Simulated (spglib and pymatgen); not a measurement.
Space group P6₃/mmc (No. 194); a = b = 9.970 Å, c = 8.204 Å, α = β = 90.00°, γ = 120.00°

```
atom  site  symmetry       x       y       z
----  ----  --------  ------  ------  ------
K       6h       mm2  0.1609  0.3218  0.2500
Cs      2d      -6m2  0.6667  0.3333  0.2500
```

### Question
Do the factor-group analysis of the Γ-point phonons.

### Answer
Point group 6/mmm, 8 atoms in the primitive cell, 24 modes. Γ = A1g + A2g + 2B1g + E1g + 3E2g + 2A2u + B1u + B2u + 3E1u + E2u. Acoustic: A2u + E1u. IR active: A2u + 2E1u. Raman active: A1g + E1g + 3E2g. Silent: A2g + 2B1g + B1u + B2u + E2u. (Labels as in phonopy's character tables, standard setting.)

Structure: Materials Project mp-1185558, relaxed with DFT. By spglib and pymatgen, symprec 0.01 Å.
